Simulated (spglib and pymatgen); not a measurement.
Input:

```
CELL_PARAMETERS angstrom
      1.66612     0.96193     5.45996
     -1.66612     0.96193     5.45996
      0.00000    -1.92387     5.45996
ATOMIC_POSITIONS crystal
  Na 0.50000 0.50000 0.50000
  Tm 0.00000 0.00000 0.00000
  O  0.26305 0.26305 0.26305
  O  0.73695 0.73695 0.73695
```

**Question.** What is the symmetry of this crystal? Give space group, standard cell and sites.

**Answer.** Trigonal, point group -3m, Pearson symbol hR4; the primitive cell holds 4 atoms. Sites, in one of the equivalent choices of origin:

Space group R-3m, hexagonal axes (No. 166); a = b = 3.3322 Å, c = 16.3799 Å, α = β = 90.00°, γ = 120.00°

| atom | site | symmetry | x | y | z |
|---|---|---|---|---|---|
| Na | 3b | -3m | 0.0000 | 0.0000 | 0.5000 |
| Tm | 3a | -3m | 0.0000 | 0.0000 | 0.0000 |
| O | 6c | 3m | 0.0000 | 0.0000 | 0.2630 |

Structure: Materials Project mp-754825, relaxed with DFT. Worked out with spglib and pymatgen to 0.01 Å.
